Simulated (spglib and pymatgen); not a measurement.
This cell was written in a non-standard basis with a shifted origin.

```yaml
crystal:
  lattice:
    - [-4.30619, 4.87217, 13.64405]
    - [-9.36849, 0.00000, 0.00000]
    - [-13.67468, 0.00000, 13.64405]
  atoms:
    - { symbol: Cr, position: [0.40101, 0.50805, 0.53163] }
    - { symbol: Cr, position: [0.32661, 0.82345, 0.66303] }
    - { symbol: Cr, position: [0.90101, 0.89785, 0.58863] }
    - { symbol: Cr, position: [0.82661, 0.43365, 0.60603] }
    - { symbol: I, position: [0.53141, 0.06805, 0.76573] }
    - { symbol: I, position: [0.69621, 0.73285, 0.10093] }
    - { symbol: I, position: [0.19621, 0.26345, 0.42893] }
    - { symbol: I, position: [0.03141, 0.59865, 0.09373] }
    - { symbol: K, position: [0.27441, 0.81175, 0.35113] }
    - { symbol: K, position: [0.95321, 0.99055, 0.17233] }
    - { symbol: K, position: [0.77441, 0.34095, 0.02233] }
    - { symbol: K, position: [0.45321, 0.51975, 0.84353] }
    - { symbol: O, position: [0.37521, 0.90815, 0.79863] }
    - { symbol: O, position: [0.57411, 0.21445, 0.33623] }
    - { symbol: O, position: [0.15351, 0.11705, 0.85843] }
    - { symbol: O, position: [0.44681, 0.24355, 0.77643] }
    - { symbol: O, position: [0.64181, 0.10645, 0.77373] }
    - { symbol: O, position: [0.11401, 0.05215, 0.33423] }
    - { symbol: O, position: [0.11361, 0.55175, 0.83463] }
    - { symbol: O, position: [0.58581, 0.55045, 0.32973] }
    - { symbol: O, position: [0.44571, 0.73485, 0.64923] }
    - { symbol: O, position: [0.78081, 0.07755, 0.94243] }
    - { symbol: O, position: [0.61361, 0.27935, 0.86043] }
    - { symbol: O, position: [0.65351, 0.79385, 0.75683] }
    - { symbol: O, position: [0.94571, 0.76045, 0.38163] }
    - { symbol: O, position: [0.28081, 0.08795, 0.41823] }
    - { symbol: O, position: [0.14181, 0.78105, 0.86493] }
    - { symbol: O, position: [0.61401, 0.77975, 0.36003] }
    - { symbol: O, position: [0.94681, 0.25395, 0.25223] }
    - { symbol: O, position: [0.35241, 0.42335, 0.39603] }
    - { symbol: O, position: [0.08581, 0.22505, 0.42093] }
    - { symbol: O, position: [0.28191, 0.59665, 0.54543] }
    - { symbol: O, position: [0.78191, 0.57105, 0.81303] }
    - { symbol: O, position: [0.07411, 0.53765, 0.43783] }
    - { symbol: O, position: [0.87521, 0.44615, 0.37323] }
    - { symbol: O, position: [0.85241, 0.88535, 0.82143] }
```

Question: Determine the space group and list the independent atoms.

Answer: Monoclinic, point group 2/m, Pearson symbol mP36; the primitive cell holds 36 atoms. Sites, in one of the equivalent choices of origin:

Space group P2₁/c (No. 14); a = 9.3685 Å, b = 4.8722 Å, c = 14.3075 Å, α = 90.00°, β = 107.52°, γ = 90.00°

```csv
atom,site,symmetry,x,y,z
K,4e,1,0.1002,0.4106,0.1644
Cr,4e,1,0.7766,0.0372,0.0285
I,4e,1,0.5707,0.3324,0.1640
O,4e,1,0.2876,0.2103,0.0508
O,4e,1,0.7569,0.4170,0.2379
O,4e,1,0.1233,0.7498,0.0129
O,4e,1,0.6171,0.2220,0.0456
O,4e,1,0.4437,0.4886,0.2873
O,4e,1,0.1210,0.4181,0.3662
```

Coordinates from mp-557449 of the Materials Project (computed, not measured). Analysis: spglib and pymatgen, 0.01 Å.
